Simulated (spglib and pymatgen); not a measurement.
## SrMnFeBiO₆ in R3

```cif
data_Bi3Fe3Mn3O18Sr3
_chemical_formula_sum 'Sr3 Mn3 Fe3 Bi3 O18'
_space_group_name_H-M_alt 'R3 :H'
_space_group_IT_number 146
_space_group_name_Hall 'R 3'
_cell_length_a 5.49561
_cell_length_b 5.49561
_cell_length_c 13.20847
_cell_angle_alpha 90.000
_cell_angle_beta 90.000
_cell_angle_gamma 120.000
loop_
_atom_site_label
_atom_site_type_symbol
_atom_site_symmetry_multiplicity
_atom_site_Wyckoff_symbol
_atom_site_fract_x
_atom_site_fract_y
_atom_site_fract_z
_atom_site_occupancy
Sr1 Sr 3 a 0.00000 0.00000 0.24945 1
Mn1 Mn 3 a 0.00000 0.00000 0.99923 1
Fe1 Fe 3 a 0.00000 0.00000 0.49987 1
Bi1 Bi 3 a 0.00000 0.00000 0.75123 1
O1 O 9 b 0.55106 0.00527 0.25062 1
O2 O 9 b 0.09766 0.32815 0.08278 1
```

### Question
Which tensor components does the point group allow?

### Answer
| Item | Result |
|---|---|
| Point group | 3 |
| Centre of inversion | no |
| Chiral (Sohncke) group | yes |
| Spontaneous polarisation | allowed, components z |
| Dielectric tensor | 2 independent; non-zero ε11, ε22, ε33 |
| Piezoelectric tensor | 6 independent; non-zero d11, d12, d14, d15, d16, d21, d22, d24, d25, d26, d31, d32, d33 |
| Elastic tensor | 7 independent; non-zero C11, C12, C13, C14, C15, C22, C23, C24, C25, C33, C44, C46, C55, C56, C66 |

(Cartesian frame: a along x, b in the xy plane; Voigt indices.)

Structure: Materials Project mp-1218209, relaxed with DFT. (spglib and pymatgen; tolerance 0.01 Å.)
